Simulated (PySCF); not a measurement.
H4Si2, SMILES [SiH2]=[SiH2] (connectivity only; charge and spin as stated), charge +1, multiplicity 2. The structure is a stationary point at TPSSh-D3(BJ)/def2-TZVP. The spin state was assumed, not searched.

These are TPSSh-D3(BJ)/def2-TZVP in PySCF values and carry that method's errors.

Harmonic wavenumbers (cm⁻¹): 357, 371, 371, 515, 536, 605, 864, 947, 2298, 2299, 2340, 2347. Rotational constants (GHz): 77.58, 5.993, 5.563; symmetry number 4.

Problem. Work out the zero-point energy and the ideal-gas rigid-rotor harmonic-oscillator thermochemistry at 298.15 K and 1 atm.

Solution. ZPE = ½ Σ hcν = ½ × 13851 cm⁻¹ = 82.84 kJ/mol. H − E(el) = 97.24 kJ/mol. Entropy in J/(mol K): translation 159.85, rotation 81.97, vibration 21.75, spin 5.76, total 269.33. G − E(el) = 16.94 kJ/mol. Cp = 71.06 J/(mol K).
